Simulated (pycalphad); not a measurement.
An equivalent pycalphad script:

```python
from pycalphad import Database, equilibrium, calculate, variables as v
import numpy as np
db = Database('COST507.tdb')
comps = ['MG', 'ZN', 'CU', 'VA']
phases = ['BCC_B2', 'CUMG2', 'CUZN_GAMMA', 'FCC_A1', 'HCP_A3', 'HCP_ZN', 'LAVES_C14', 'LAVES_C15', 'LAVES_C36', 'LIQUID', 'MG2ZN11', 'MG2ZN3', 'MG7ZN3', 'MGZN', 'MGZN2']
eq = equilibrium(db, comps, phases, {v.X('ZN'): 0.0033, v.X('CU'): 0.0042, v.T: np.arange(1050, 349, -20), v.P: 101325, v.N: 1}, output=['HM', 'SM'])
```

All values are pycalphad results on the COST 507 light-alloy database (1999) (1 atm), not direct measurements. The database dates from 1999; later assessments differ in places, in temperatures and in the compounds included. Amounts are mole fractions of atoms. Kinetics are ignored, which matters at the lower temperatures.

Results at three of the temperatures:

```
T = 1050.00 K, P = 101325 Pa, N = 1 mol of atoms
G = -51540 J/mol, H = 30405 J/mol, S = 78.04 J/(mol K)  (SER reference)
chemical potentials (J/mol): Mg -51020, Zn -123292, Cu -118169
phase             fraction      x(Mg)      x(Zn)      x(Cu)
LIQUID              1.0000     0.9925     0.0033     0.0042
```

```
T = 790.00 K, P = 101325 Pa, N = 1 mol of atoms
G = -33457 J/mol, H = 13759 J/mol, S = 59.77 J/(mol K)  (SER reference)
chemical potentials (J/mol): Mg -33183, Zn -76098, Cu -64763
phase             fraction      x(Mg)      x(Zn)      x(Cu)
HCP_A3              0.9655     0.9975     0.0022   0.000354
LIQUID              0.0345     0.8538     0.0342     0.1119
```

```
T = 430.00 K, P = 101325 Pa, N = 1 mol of atoms
G = -14915 J/mol, H = 3215 J/mol, S = 42.16 J/(mol K)  (SER reference)
chemical potentials (J/mol): Mg -14702, Zn -43392, Cu -42705
phase             fraction      x(Mg)      x(Zn)      x(Cu)
HCP_A3              0.9869     0.9993   0.000734   9.26e-07
LAVES_C15           0.0073     0.3335     0.3544     0.3122
CUMG2               0.0058     0.6667       none     0.3333
```

Changes of the phase set, refined by bisection:

| T (°C) | phases above | phases below |
|---|---|---|
| 643.8 | LIQUID | HCP_A3 + LIQUID |
| 464.9 | HCP_A3 + LIQUID | CUMG2 + HCP_A3 + LIQUID |
| 455.8 | CUMG2 + HCP_A3 + LIQUID | CUMG2 + HCP_A3 |
| 349.2 | CUMG2 + HCP_A3 | CUMG2 + HCP_A3 + LAVES_C15 |

Database names, with the compositions (at.%) that they take in these runs: CUMG2: Mg 67 Cu 33; LAVES_C15: Zn 33-36 Mg 33 Cu 30-33. HCP_A3 is hcp. An entry "none" or "no" means that the model of the phase leaves that element out.
